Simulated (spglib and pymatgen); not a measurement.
Total pair distribution g(r) of the ideal crystal, all pairs weighted alike, broadened by a Gaussian of σ = 0.08 Å:

(r (Å), g(r)): (2.5, 0.00); (2.6, 0.01); (2.7, 0.24); (2.8, 1.39); (2.9, 2.40); (3.0, 2.27); (3.1, 2.99); (3.2, 2.83); (3.3, 2.00); (3.4, 2.74); (3.5, 2.55); (3.6, 0.80); (3.7, 0.06); (3.8, 0.00); (3.9, 0.06); (4.0, 0.65); (4.1, 1.69); (4.2, 1.18); (4.3, 0.22); (4.4, 0.15); (4.5, 0.46); (4.6, 0.47); (4.7, 0.17); (4.8, 0.33); (4.9, 1.34); (5.0, 1.77); (5.1, 1.77); (5.2, 1.33); (5.3, 0.81); (5.4, 0.56); (5.5, 0.56); (5.6, 0.87); (5.7, 1.19); (5.8, 1.50); (5.9, 1.28); (6.0, 0.63)

Problem. Which structure gives this pair distribution?
A) NdInCu4, F-43m (No. 216), a = b = c = 7.2838 Å, α = β = γ = 90.00°
B) NdInAu, P-62m (No. 189), a = b = 7.8113 Å, c = 4.1516 Å, α = β = 90.00°, γ = 120.00°
C) NdIn5Co, P4/mmm (No. 123), a = b = 4.5870 Å, c = 7.5654 Å, α = β = γ = 90.00°
D) NdZnIn, P6₃/mmc (No. 194), a = b = 4.6956 Å, c = 7.6849 Å, α = β = 90.00°, γ = 120.00°

Solution. B, NdInAu, P-62m (No. 189), a = b = 7.8113 Å, c = 4.1516 Å, α = β = 90.00°, γ = 120.00°

Other candidates: NdIn5Co, DFT-relaxed, Materials Project mp-1078125; NdZnIn, DFT-relaxed, Materials Project mp-1018822; NdInCu4, DFT-relaxed, Materials Project mp-1206278.

Structure: Materials Project mp-621362, relaxed with DFT. (spglib and pymatgen; tolerance 0.01 Å.)
